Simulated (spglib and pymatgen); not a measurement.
Space group P6₃/mmc (No. 194); a = b = 5.571 Å, c = 4.302 Å, α = β = 90.00°, γ = 120.00°

| atom | site | symmetry | x | y | z |
|---|---|---|---|---|---|
| Ti | 2d | -6m2 | 0.6667 | 0.3333 | 0.2500 |
| Zn | 6h | mm2 | 0.1648 | 0.3295 | 0.2500 |

Problem. Which lines does a powder of this crystal give with Cu Kα radiation (λ = 1.54184 Å)?

Solution. Simulated powder pattern, Cu Kα, λ = 1.54184 Å (kinematic, ideal powder, no thermal factors, no anomalous dispersion; the 30 strongest lines at most, above 1 %, up to 2θ = 90°):

| 2θ (°) | d (Å) | I/Imax (%) | hkl |
|---|---|---|---|
| 18.39 | 4.825 | 1.7 | (1 0 -1 0) |
| 27.78 | 3.211 | 2.2 | (1 0 -1 1) |
| 32.13 | 2.786 | 1.2 | (1 1 -2 0) |
| 37.27 | 2.413 | 25 | (2 0 -2 0) |
| 42.00 | 2.151 | 24 | (0002) |
| 42.98 | 2.104 | 100 | (2 0 -2 1) |
| 54.66 | 1.679 | 1.2 | (2 1 -3 1) |
| 57.39 | 1.606 | 13 | (2 0 -2 2) |
| 67.21 | 1.393 | 16 | (2 2 -4 0) |
| 77.42 | 1.233 | 16 | (2 0 -2 3) |
| 79.45 | 1.206 | 2.4 | (4 0 -4 0) |
| 82.51 | 1.169 | 17 | (2 2 -4 2) |
| 83.17 | 1.161 | 13 | (4 0 -4 1) |

Coordinates from mp-1187531 of the Materials Project (computed, not measured). (spglib and pymatgen; tolerance 0.01 Å.)
